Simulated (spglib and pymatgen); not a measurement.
**K8SnSb4: one structure**

```
CELL_PARAMETERS angstrom
      0.00000     8.18087     8.18087
      8.18087     0.00000     8.18087
      8.18087     8.18087     0.00000
ATOMIC_POSITIONS crystal
  K  0.12500 0.62500 0.12500
  K  0.12500 0.12500 0.12500
  K  0.62500 0.12500 0.12500
  K  0.12500 0.12500 0.62500
  K  0.52243 0.52243 0.97757
  K  0.27243 0.27243 0.72757
  K  0.97757 0.97757 0.52243
  K  0.72757 0.72757 0.27243
  K  0.97757 0.52243 0.52243
  K  0.72757 0.27243 0.27243
  K  0.52243 0.97757 0.97757
  K  0.27243 0.72757 0.72757
  K  0.52243 0.97757 0.52243
  K  0.27243 0.72757 0.27243
  K  0.97757 0.52243 0.97757
  K  0.72757 0.27243 0.72757
  Sn 0.25000 0.25000 0.25000
  Sn 0.00000 0.00000 0.00000
  Sb 0.89704 0.30888 0.89704
  Sb 0.35296 0.35296 0.35296
  Sb 0.30888 0.89704 0.89704
  Sb 0.35296 0.35296 0.94112
  Sb 0.89704 0.89704 0.30888
  Sb 0.94112 0.35296 0.35296
  Sb 0.89704 0.89704 0.89704
  Sb 0.35296 0.94112 0.35296
```

Q: Give it as an XYZ file.

A: 
```xyz
26
Lattice="0.0000 8.1809 8.1809 8.1809 0.0000 8.1809 8.1809 8.1809 0.0000" Properties=species:S:1:pos:R:3 pbc="T T T"
K      6.1357     2.0452     6.1357
K      2.0452     2.0452     2.0452
K      2.0452     6.1357     6.1357
K      6.1357     6.1357     2.0452
K     12.2713    12.2713     8.5479
K      8.1809     8.1809     4.4574
K     12.2713    12.2713    15.9947
K      8.1809     8.1809    11.9043
K      8.5479    12.2713    12.2713
K      4.4574     8.1809     8.1809
K     15.9947    12.2713    12.2713
K     11.9043     8.1809     8.1809
K     12.2713     8.5479    12.2713
K      8.1809     4.4574     8.1809
K     12.2713    15.9947    12.2713
K      8.1809    11.9043     8.1809
Sn     4.0904     4.0904     4.0904
Sn     0.0000     0.0000     0.0000
Sb     9.8655    14.6771     9.8655
Sb     5.7750     5.7750     5.7750
Sb    14.6771     9.8655     9.8655
Sb    10.5867    10.5867     5.7750
Sb     9.8655     9.8655    14.6771
Sb     5.7750    10.5867    10.5867
Sb    14.6771    14.6771    14.6771
Sb    10.5867     5.7750    10.5867
```

The structure is the DFT-relaxed one (GGA, GGA+U or r2SCAN) of Materials Project entry mp-18633. Worked out with spglib and pymatgen to 0.01 Å.
